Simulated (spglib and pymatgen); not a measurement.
CaPSe3 structure problem

This cell was written in a non-standard basis with a shifted origin.

```cif
data_Ca4P4Se12
_chemical_formula_sum 'Ca4 P4 Se12'
_space_group_name_H-M_alt 'P 1'
_space_group_IT_number 1
_cell_length_a 18.24252
_cell_length_b 13.93986
_cell_length_c 11.69673
_cell_angle_alpha 147.044
_cell_angle_beta 148.626
_cell_angle_gamma 60.642
loop_
_space_group_symop_operation_xyz
  'x, y, z'
loop_
_atom_site_label
_atom_site_type_symbol
_atom_site_fract_x
_atom_site_fract_y
_atom_site_fract_z
_atom_site_occupancy
Ca1 Ca 0.40800 0.33548 0.22477 1
Ca2 Ca 0.97576 0.40324 0.85391 1
Ca3 Ca 0.40800 0.06514 0.45443 1
Ca4 Ca 0.97576 0.13290 0.08357 1
P1 P 0.06395 0.99991 0.72829 1
P2 P 0.31981 0.75577 0.36735 1
P3 P 0.06395 0.71261 0.94099 1
P4 P 0.31981 0.46847 0.58005 1
Se1 Se 0.91889 0.66205 0.85924 1
Se2 Se 0.80573 0.85959 0.12964 1
Se3 Se 0.57803 0.13189 0.20180 1
Se4 Se 0.46487 0.80633 0.44910 1
Se5 Se 0.09623 0.44828 0.33671 1
Se6 Se 0.91889 0.76035 0.45754 1
Se7 Se 0.46487 0.70803 0.85080 1
Se8 Se 0.09623 0.32880 0.71723 1
Se9 Se 0.28753 0.02010 0.97163 1
Se10 Se 0.28753 0.13958 0.59111 1
Se11 Se 0.57803 0.60879 0.17870 1
Se12 Se 0.80573 0.33649 0.10654 1
```

### Question
Find the space group, the conventional cell and the occupied Wyckoff positions.

### Answer
Monoclinic, point group 2/m, Pearson symbol mP20; the primitive cell holds 20 atoms. Sites, in one of the equivalent choices of origin:

Space group P2₁/c (No. 14); a = 6.909 Å, b = 7.583 Å, c = 11.697 Å, α = γ = 90.00°, β = 124.15°

```
atom  site  symmetry       x       y       z
----  ----  --------  ------  ------  ------
Ca      4e         1  0.2839  0.3852  0.2468
P       4e         1  0.6279  0.3937  0.0637
Se      4e         1  0.1139  0.0116  0.2362
Se      4e         1  0.2270  0.7009  0.0502
Se      4e         1  0.4043  0.1903  0.0641
```

Structure: Materials Project mp-11007, relaxed with DFT. Worked out with spglib and pymatgen to 0.01 Å.
